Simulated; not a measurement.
NiO: a form to analyse

Space group P4₂/mmc (No. 131); a = b = 2.830 Å, c = 5.009 Å, α = β = γ = 90.00°

| atom | site | symmetry | x | y | z |
|---|---|---|---|---|---|
| Ni | 2c | mmm. | 0.0000 | 0.5000 | 0.0000 |
| O | 2e | -4m2 | 0.0000 | 0.0000 | 0.2500 |

With the formal charges Ni +2, O -2, give the electrostatic site potentials and the Ewald energy per formula unit.

Ewald energy -49.10 eV per NiO (-4738 kJ/mol). Potentials: Ni (2c) -24.86 V, O (2e) 24.24 V (zero of potential: the cell average). This is the point-charge term alone, without repulsion, polarisation or covalency.

Relaxed structure: PBE, not spin-polarised, no dispersion term. The cell is a decorated prototype, which may or may not be a known phase. Worked out with spglib and pymatgen to 0.01 Å.
